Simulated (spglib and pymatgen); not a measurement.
```yaml
crystal:
  lattice:
    - [0.00000, 3.74605, 3.74605]
    - [3.74605, 0.00000, 3.74605]
    - [3.74605, 3.74605, 0.00000]
  atoms:
    - { symbol: Eu, position: [0.00000, 0.00000, 0.00000] }
    - { symbol: Mg, position: [0.50000, 0.50000, 0.50000] }
    - { symbol: Mg, position: [0.25000, 0.25000, 0.25000] }
    - { symbol: Mg, position: [0.75000, 0.75000, 0.75000] }
```

### Question
Give the reciprocal lattice vectors (with 2π) and the volume of the Brillouin zone.

### Answer
rows in 1/Å:
```
-0.8386   0.8386   0.8386
 0.8386  -0.8386   0.8386
 0.8386   0.8386  -0.8386
```

Zone volume 2.359 Å⁻³.

### Question
Reduce the Γ-centred 10×10×10 Monkhorst–Pack mesh by symmetry and time reversal: how many points are left?

### Answer
47 of 1000.

Structure: Materials Project mp-1184300, relaxed with DFT. Analysis: spglib and pymatgen, 0.01 Å.
